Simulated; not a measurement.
# Zr2NO2 MXene bilayer (AA) in a perpendicular field, part 2 of 3

What dipole does a perpendicular field induce in the Zr2NO2 MXene bilayer (AA)? A positive field points along +c.

Plane-wave DFT, PBE-D3(BJ), built-in PAW (the session's first sound run).

So far. Step 2 (Relaxing the slab): The lattice constant a goes from 3.217 to 3.265 Å.

**3. Atoms held, field 0, start network**

A sawtooth potential applies the field, turning back in the middle of the vacuum. With the dipole correction the typed value is the field outside the slab. The induced dipole is small, so the SCF threshold is tight.

The cell differs from the one that the last finished run ended in (c 56.849 → 29.098 Å).

input.yaml reads:

```yaml
crystal:
  lattice:
    - [3.2652051243, 0.0, 0.0]
    - [-1.6326025622, 2.8277505862, 0.0]
    - [0.0, 0.0, 29.098425429]
  atoms:
    - { symbol: O, position: [0.3333333333, 0.6666666667, 0.3092950862] }
    - { symbol: Zr, position: [0.6666666667, 0.3333333333, 0.3425459447] }
    - { symbol: "N", position: [0.0, 0.0, 0.3887679893] }
    - { symbol: Zr, position: [0.3333333333, 0.6666666667, 0.4350885006] }
    - { symbol: O, position: [0.6666666667, 0.3333333333, 0.4671319403] }
    - { symbol: O, position: [0.3333333333, 0.6666666667, 0.5328680597] }
    - { symbol: Zr, position: [0.6666666667, 0.3333333333, 0.5649114994] }
    - { symbol: "N", position: [0.0, 0.0, 0.6112320107] }
    - { symbol: Zr, position: [0.3333333333, 0.6666666667, 0.6574540553] }
    - { symbol: O, position: [0.6666666667, 0.3333333333, 0.6907049138] }
kpoints:
  mp_grid: { grid: [18, 18, 1] }
  band_path:
    path: [[0, 0, 0], [0.5, 0, 0], [0.33333333, 0.33333333, 0], [0, 0, 0]]
    npoints: 16
hamiltonian:
  xc: pbe
  dispersion: d3bj
scf:
  occupations: { method: fermi_dirac, width: 0.02585 }
  convergence: { dr2_threshold: 1.0e-10 }
efield:
  axis: 3
  dipole_correction: true
  ramp_position: 0.97
  ramp_width: 0.06
  amplitude: 0
output:
  dos: { projected: true, e_range: [-6, 5] }
  bader: true
  write_potential: true
  write_density: true
  volumetric_format: npy
  elf: true
```

Started as:

```
dft run input.yaml --threads 4 --pin off --max-ram 6144MiB --backend cpu --events-out ev --progress --plain --runs-dir out
```

Numbers of over 12 decimals in the logs are rounded to 6 here.

The log of the run:

```text
[...]
Crystal: 10 atoms, lattice volume = 268.671 Å³
Basis set: ecut = 420 eV, 5353 PW (Γ)
Bands: 51, of which v1, the nominal top of the filled ones, is band 41 counted from 1 (40 counted from 0)
Symmetry: 6 space group operations
k-points: 37 of 324 (time reversal used)
[...]
SCF iter   1: F=—  HF=-19791.115225 eV  |F-HF|=—  |Δ(HF+E_count)|=         —  Δρ=3.61e-3  dr2=9.70e-2  ethr=1.77e-3  p=0.000 e·Å  D=1.89e-14 V/Å  ΔV_dip=-0.00 eV  dr2_dipole=7.16e-7  V_vac-E_F(+/−)=4.86/4.86 eV  ⟨swp⟩=7.6  Hψ=8311  notcnv=0  defer=15
efield: sawtooth ramp at fractional position 0.9700 (set: `efield.ramp_position`, or a place that a band, a saddle search or an elastic batch's reference lends), width 0.0600; the density the first Hamiltonian is built on has a dipole p = 0.000 e·Å; the dipole correction subtracts the counter field D = 1.89e-14 V/Å, which shifts the + side's vacuum level by -0.00 eV against the − side's; the planar-averaged density in the ramp window peaks in size at 5.8e-6 e/Å³
[...]
SCF iter   2: F=—  HF=-19791.112718 eV  |F-HF|=—  |Δ(HF+E_count)|=   2.51e-3  Δρ=2.02e-3  dr2=1.84e-2  ethr=1.18e-4  p=0.000 e·Å  D=1.41e-6 V/Å  ΔV_dip=-0.00 eV  dr2_dipole=6.03e-7  V_vac-E_F(+/−)=4.64/4.64 eV  ⟨swp⟩=2.9  Hψ=3273  notcnv=0  defer=111
[...]
SCF iter  10: F=-19791.109919 eV  HF=-19791.109919 eV  |F-HF|=7.64e-11  |Δ(HF+E_count)|=   1.50e-9  Δρ=1.52e-7  dr2=5.02e-11  ethr=1.00e-12  p=-0.000 e·Å  D=-2.62e-8 V/Å  ΔV_dip=0.00 eV  dr2_dipole=3.71e-13  V_vac-E_F(+/−)=4.69/4.69 eV  ⟨swp⟩=13.2  Hψ=6562  notcnv=0
SCF 1 converged in 10 iterations: F = -19791.109919 eV  dr2 = 5.02e-11
[...]
NSCF: frozen V_eff on 49 k-points
efield: sawtooth ramp at fractional position 0.9700 (kept from the solve that this one continues, or follows in the run), width 0.0600; the density the first Hamiltonian is built on has a dipole p = -0.000 e·Å; the dipole correction subtracts the counter field D = -2.62e-8 V/Å, which shifts the + side's vacuum level by +0.00 eV against the − side's; the planar-averaged density in the ramp window peaks in size at 2.2e-6 e/Å³
[...]
SCF converged after 10 iterations
Free energy (F): -19791.109919 eV
[...]
Internal energy: -19791.099183 eV  (E = F + TS)
E sigma→0 (E₀):  -19791.104551 eV
Entropy (-TS):   -0.010737 eV (-1.074 meV/atom)
Fermi energy:    4.090901 eV
Dipole field:    D = 0.000001 V/Å  (p = 0.000001 e·Å, saw-weighted, corrected)
Work function:   Φ+ = 4.6876 eV   Φ− = 4.6876 eV
Levels:          The Fermi level and band energies are counted from a zero that moves with the ramp; work functions are not
[...]
--- Band table (eV; the first three rows and the last of 37) ---
  k-point 0: bands = [... 37 lower, 1.0158, 1.0158, 1.0501, 4.4532, 4.4532, 4.5312, 4.5312, 4.6679, ... 6 higher]
  k-point 1: bands = [... 37 lower, 0.8781, 0.9503, 1.0997, 4.4699, 4.4982, 4.5518, 4.6388, 4.6973, ... 6 higher]
  k-point 2: bands = [... 37 lower, 0.6912, 0.7803, 1.0784, 4.2723, 4.3755, 4.8108, 4.8967, 4.9130, ... 6 higher]
  k-point 36: bands = [... 37 lower, -0.1349, 0.1550, 0.1550, 4.8725, 4.9245, 5.4100, 5.4100, 5.7704, ... 6 higher]
--- Bader charges: 10 sites ---
  site symbol  charge [e]  shift [e]
     0      O     -1.2836     0.0003
     1     Zr      2.2258     0.0003
     2      N     -1.8798     0.0011
     3     Zr      2.2332     0.0002
     4      O     -1.2956     0.0004
     5      O     -1.2956     0.0004
     6     Zr      2.2332     0.0002
     7      N     -1.8798     0.0011
     8     Zr      2.2257     0.0003
     9      O     -1.2835     0.0003
  estimated error of the sums over rays = 7.2e-4 e
```

It took 29 s on 4 threads of AMD EPYC 9R14 (Zen 4), shared host; peak memory 1 GiB; 1.9 min of CPU time.

This step gave:

```yaml
energy_at_zero_smearing: -19791.1046 eV
work_function_upper_face: 4.688 eV
dipole_along_the_normal: 1.01e-6 e·Å
```

Running mean over a fixed 2.8 Å (it still follows the layers) of the planar mean; the ramp of the sawtooth is left out. Electron's electrostatic potential energy less the Fermi level against z:

```csv
z (Å),electron's electrostatic potential energy less the Fermi level (eV)
3.5,4.69
4.0,4.69
4.5,4.69
5.0,4.69
5.5,4.69
6.0,4.68
6.5,4.64
7.0,4.40
7.5,3.04
8.0,0.316
8.5,-3.51
9.0,-7.50
9.5,-10.0
10.0,-11.7
10.5,-12.0
11.0,-11.7
11.5,-11.7
12.0,-11.9
12.5,-12.1
13.0,-10.6
13.5,-8.66
14.0,-6.36
14.5,-5.16
15.0,-5.97
15.5,-8.21
16.0,-10.3
16.5,-11.9
17.0,-12.0
17.5,-11.7
18.0,-11.7
18.5,-11.9
19.0,-11.9
19.5,-10.4
20.0,-8.11
20.5,-4.35
21.0,-0.373
21.5,2.61
22.0,4.25
22.5,4.62
23.0,4.67
23.5,4.69
24.0,4.69
24.5,4.69
25.0,4.69
25.5,4.69
```

The density of states has structure finer than the step of the table below, so its rows give means over 0.2 eV, whole bins alone (the curve runs from -6 to 1.99 eV). Peaks (eV: height): -5.64: 19.5, -5.39: 18.6, -5.28: 24.5, -5.23: 21.4, -4.57: 21.8, -3.79: 19.1, -3.55: 18.6.

Density of states against energy, zero at the Fermi level; means over each step:

```csv
energy (eV),density of states (states/eV a cell)
-5.8,11.5
-5.6,13.9
-5.4,12.5
-5.2,14.0
-5.0,6.68
-4.8,4.04
-4.6,7.96
-4.4,6.93
-4.2,7.46
-4.0,10.4
-3.8,12.8
-3.6,9.13
-3.4,4.12
-3.2,3.16
-3.0,1.06
-2.8,0
-2.6,0
-2.4,0
-2.2,0
-2.0,0
-1.8,0
-1.6,0
-1.4,0
-1.2,0
-1.0,0
-0.8,0.771
-0.6,1.33
-0.4,1.65
-0.2,3.87
0.0,4.81
0.2,3.83
0.4,2.63
0.6,2.29
0.8,2.61
1.0,3.35
1.2,3.44
1.4,3.74
1.6,3.80
1.8,5.51
```

Projected DOS per atom over height of the atomic layer and energy from the Fermi level. Layers: O Zr N Zr O O Zr N Zr O from below.

Ten even steps from '0' (0.00 states/eV) to '9' (2.30 states/eV), each cell a mean:
```
0515005150
0303003030
0203003020
0202002020
0202002020
0303003030
0101001010
0000000000
0000000000
0000000000
0000000000
0000000000
0000000000
0000000000
1030110301
4071661704
5171661715
9131221319
4110220114
5242662425
9563663659
8433773348
```
Columns: height of the atomic layer (Å) from 9 to 20.1 (not evenly spaced); rows upwards: energy from the Fermi level (eV) from -5.96 to 1.96.

Electronic bands along the path, in eV, zero at the Fermi level:

```csv
point,band 37,band 38,band 39,band 40,band 41,band 42,band 43,band 44
Γ,-3.14,-3.08,-3.08,-3.04,0.36,0.36,0.44,0.44
halfway,-3.86,-3.76,-3.56,-3.34,-0.41,-0.13,1.47,1.49
M,-3.81,-3.68,-3.68,-3.59,-0.85,-0.33,1.76,2.17
halfway,-4.18,-3.97,-3.82,-3.58,-0.13,0.26,1.86,1.93
K,-4.23,-4.23,-3.94,-3.94,0.78,0.83,1.32,1.32
halfway,-4.25,-3.75,-3.60,-3.36,0.03,0.15,0.91,0.93
Γ,-3.14,-3.08,-3.08,-3.04,0.36,0.36,0.44,0.44
```

Valence density in the ca plane at fractional y = 0.333, with atoms of Zr and O within 0.2 Å of it. It is the smooth field of the valence electrons, not physical close to the nuclei.

Ten steps, logarithmic in the rise over the least value, from '0' (0.0 e/Å³) to '9' (6.4 e/Å³), each cell a mean:
```
00000000000000000001235665333233555421246665
00000000000000000001258887532224798632258887
00000000000000000001268888522235899742368888
00000000000000000001257887432224688632258887
00000000000000000001235665333333455322245664
00000000000000000012343333344444432112343333
00000000000000000012343323444455421112343323
00000000000000000012333333344344432212333333
```
Columns run along c (16.0 Å, from fractional 0.05 to 0.60 of the cell), rows up along a (3.3 Å). Atoms in or near the plane, at fractional coordinates: Zr at (0.34, 0.67), O at (0.47, 0.67), Zr at (0.56, 0.67).

Electrostatic potential energy in the ca plane at fractional y = 0.333, with atoms of Zr and O within 0.2 Å of it. With pseudopotentials it is smooth inside the atoms' cores, unlike the true potential.

Ten even steps from '0' (-61 eV) to '9' (9 eV), each cell a mean:
```
99999999999999999875457899888888999875457899
99999999999999999851004789998534899741014799
99999999999999999740002789998313799730003789
99999999999999999851014789998645899851015899
99999999999999999876557899888889999876567899
99999999999999999998888998877889999988888998
99999999999999999999999998766789999999999988
99999999999999999988888998877889999988888998
```
Columns run along c (16.0 Å, from fractional 0.09 to 0.64 of the cell; values clipped at the 3rd and 97th percentile), rows up along a (3.3 Å). Atoms in or near the plane, at fractional coordinates: Zr at (0.34, 0.67), O at (0.47, 0.67), Zr at (0.56, 0.67).

ELF in the ca plane at fractional y = 0.333, with atoms of Zr and O within 0.2 Å of it. It is the smooth field of the valence electrons, not physical close to the nuclei.

Values, 5 rows by 16 columns, each cell a mean:
```
0.00 0.00 0.00 0.00 0.00 0.06 0.23 0.64 0.28 0.17 0.45 0.67 0.11 0.49 0.49 0.23
0.00 0.00 0.00 0.00 0.00 0.02 0.42 0.50 0.39 0.16 0.64 0.68 0.22 0.61 0.58 0.14
0.00 0.00 0.00 0.00 0.00 0.06 0.25 0.66 0.28 0.16 0.47 0.68 0.12 0.51 0.51 0.21
0.00 0.00 0.00 0.00 0.02 0.25 0.47 0.17 0.45 0.27 0.24 0.14 0.30 0.32 0.23 0.46
0.00 0.00 0.00 0.00 0.02 0.25 0.49 0.16 0.47 0.28 0.23 0.11 0.31 0.31 0.24 0.48
```
Columns run along c (16.0 Å, from fractional 0.09 to 0.64 of the cell), rows up along a (3.3 Å). Atoms in or near the plane, at fractional coordinates: Zr at (0.34, 0.67), O at (0.47, 0.67), Zr at (0.56, 0.67).

The work function of the upper face is 4.69 eV.

**4. Atoms held, field 0.1 V/Å**

Changes to input.yaml since step 3:

```diff
@@ -30,8 +30,6 @@
   dipole_correction: true
-  ramp_position: 0.97
-  ramp_width: 0.06
-  amplitude: 0
+  ramp_position: 0.9478
+  ramp_width: 0.1043
+  amplitude: 0.1
 output:
-  dos: { projected: true, e_range: [-6, 5] }
-  bader: true
   write_potential: true
@@ -39,2 +37 @@
   volumetric_format: npy
-  elf: true
```

The log of the run:

```text
[...]
Crystal: 10 atoms, lattice volume = 268.671 Å³
Basis set: ecut = 420 eV, 5353 PW (Γ)
Bands: 51, of which v1, the nominal top of the filled ones, is band 41 counted from 1 (40 counted from 0)
Symmetry: 6 space group operations
k-points: 37 of 324 (time reversal used)
[...]
k-point 0: bands = [... 37 lower, 1.0157, 1.0157, 1.0500, 4.4531, 4.4531, 4.5310, 4.5310, 4.6678, ... 6 higher]
  k-point 1: bands = [... 37 lower, 0.8779, 0.9502, 1.0996, 4.4697, 4.4981, 4.5517, 4.6387, 4.6972, ... 6 higher]
  k-point 2: bands = [... 37 lower, 0.6910, 0.7803, 1.0783, 4.2722, 4.3754, 4.8107, 4.8966, 4.9128, ... 6 higher]
  k-point 36: bands = [... 37 lower, -0.1274, 0.1537, 0.1564, 4.8724, 4.9244, 5.4064, 5.4132, 5.7682, ... 6 higher]
[key lines of the parts left out:]
SCF converged after 14 iterations
Free energy (F): -19791.113016 eV
Fermi energy:    4.090767 eV
Dipole field:    D = 0.041725 V/Å  (p = 0.061952 e·Å, saw-weighted, corrected)
```

Run time: 17 s. Hardware: 4 threads; peak memory 0.98 GiB; 65 s of CPU time.

The dipole is 0.0620 e·Å.

**5. Atoms held, field -0.1 V/Å**

Changes to input.yaml since step 4:

```diff
@@ -32,3 +32,3 @@
   ramp_width: 0.1043
-  amplitude: 0.1
+  amplitude: -0.1
 output:
```

The log of the run:

```text
[...]
Crystal: 10 atoms, lattice volume = 268.671 Å³
Basis set: ecut = 420 eV, 5353 PW (Γ)
Bands: 51, of which v1, the nominal top of the filled ones, is band 41 counted from 1 (40 counted from 0)
Symmetry: 6 space group operations
k-points: 37 of 324 (time reversal used)
[...]
k-point 0: bands = [... 37 lower, 1.0156, 1.0156, 1.0498, 4.4529, 4.4529, 4.5309, 4.5309, 4.6676, ... 6 higher]
  k-point 1: bands = [... 37 lower, 0.8777, 0.9500, 1.0994, 4.4695, 4.4979, 4.5515, 4.6385, 4.6970, ... 6 higher]
  k-point 2: bands = [... 37 lower, 0.6909, 0.7801, 1.0781, 4.2720, 4.3752, 4.8105, 4.8964, 4.9127, ... 6 higher]
  k-point 36: bands = [... 37 lower, -0.1275, 0.1535, 0.1563, 4.8722, 4.9242, 5.4062, 5.4131, 5.7680, ... 6 higher]
[key lines of the parts left out:]
SCF converged after 14 iterations
Free energy (F): -19791.113016 eV
Fermi energy:    4.090597 eV
Dipole field:    D = -0.041724 V/Å  (p = -0.061951 e·Å, saw-weighted, corrected)
```

Wall time 17 s (4 threads); peak memory 0.98 GiB.

The dipole is -0.0620 e·Å.

**6. Single point, field 0.5 V/Å**

Changes to input.yaml since step 5:

```diff
@@ -30,5 +30,5 @@
   dipole_correction: true
-  ramp_position: 0.9478
-  ramp_width: 0.1043
-  amplitude: -0.1
+  ramp_position: 0.8917
+  ramp_width: 0.2166
+  amplitude: 0.5
 output:
```

The log of the run:

```text
[...]
Crystal: 10 atoms, lattice volume = 268.671 Å³
Basis set: ecut = 420 eV, 5353 PW (Γ)
Bands: 51, of which v1, the nominal top of the filled ones, is band 41 counted from 1 (40 counted from 0)
Symmetry: 6 space group operations
k-points: 37 of 324 (time reversal used)
[...]
k-point 0: bands = [... 37 lower, 1.0124, 1.0124, 1.0456, 4.4476, 4.4476, 4.5258, 4.5258, 4.6622, ... 6 higher]
  k-point 1: bands = [... 37 lower, 0.8714, 0.9465, 1.0953, 4.4637, 4.4932, 4.5462, 4.6334, 4.6916, ... 6 higher]
  k-point 2: bands = [... 37 lower, 0.6849, 0.7763, 1.0744, 4.2663, 4.3702, 4.8051, 4.8906, 4.9076, ... 6 higher]
  k-point 36: bands = [... 37 lower, -0.0983, 0.1462, 0.1608, 4.8659, 4.9199, 5.3866, 5.4209, 5.7548, ... 6 higher]
[key lines of the parts left out:]
SCF converged after 15 iterations
Free energy (F): -19791.187359 eV
Fermi energy:    4.085402 eV
Dipole field:    D = 0.208653 V/Å  (p = 0.309803 e·Å, saw-weighted, corrected)
```

It took 18 s on 4 threads; peak memory 0.98 GiB; 68 s of CPU time.

The dipole is 0.310 e·Å.

**7. Atoms held, field -0.3 V/Å**

Changes to input.yaml since step 6:

```diff
@@ -30,6 +30,8 @@
   dipole_correction: true
-  ramp_position: 0.8917
-  ramp_width: 0.2166
-  amplitude: 0.5
+  ramp_position: 0.9454
+  ramp_width: 0.1092
+  amplitude: -0.3
 output:
+  dos: { projected: true, e_range: [-6, 5] }
+  bader: true
   write_potential: true
@@ -37 +39,2 @@
   volumetric_format: npy
+  elf: true
```

The log of the run:

```text
[...]
Crystal: 10 atoms, lattice volume = 268.671 Å³
Basis set: ecut = 420 eV, 5353 PW (Γ)
Bands: 51, of which v1, the nominal top of the filled ones, is band 41 counted from 1 (40 counted from 0)
Symmetry: 6 space group operations
k-points: 37 of 324 (time reversal used)
[...]
--- Bader charges: 10 sites ---
  site symbol  charge [e]  shift [e]
     0      O     -1.2747     0.0003
     1     Zr      2.2316     0.0003
     2      N     -1.8793     0.0011
     3     Zr      2.2336     0.0002
     4      O     -1.2954     0.0004
     5      O     -1.2958     0.0004
     6     Zr      2.2329     0.0002
     7      N     -1.8802     0.0011
     8     Zr      2.2198     0.0003
     9      O     -1.2924     0.0003
  estimated error of the sums over rays = 7.0e-4 e
[key lines of the parts left out:]
SCF converged after 15 iterations
Free energy (F): -19791.137795 eV
Fermi energy:    4.088937 eV
Dipole field:    D = -0.125176 V/Å  (p = -0.185858 e·Å, saw-weighted, corrected)
```

Wall time 33 s (4 threads); peak memory 1 GiB; 2.1 min of CPU time.

The dipole is -0.186 e·Å.

(Part 2 of 3 ends here.)

[Logs are printed without paths, hosts, clocks, repeated set-up lines and the standing remarks that a program may print on its own settings, such as how far it seeks lower states.]

[Hosts, paths, dates, database ids (printed as entryN), source tags and the programs' standing remarks are cut or masked in the printed files.]

[Maps of the electrostatic potential energy from the program leave out the sawtooth potential of an applied field or a dipole correction, so their vacuum need not be flat; planar profiles and work functions include it.]

[The density of states shown here was stored with 400 of the rows of the run's finer table, so its peaks can read low, often by over a quarter, or be missed, and its means over a window can be off by a tenth or more.]
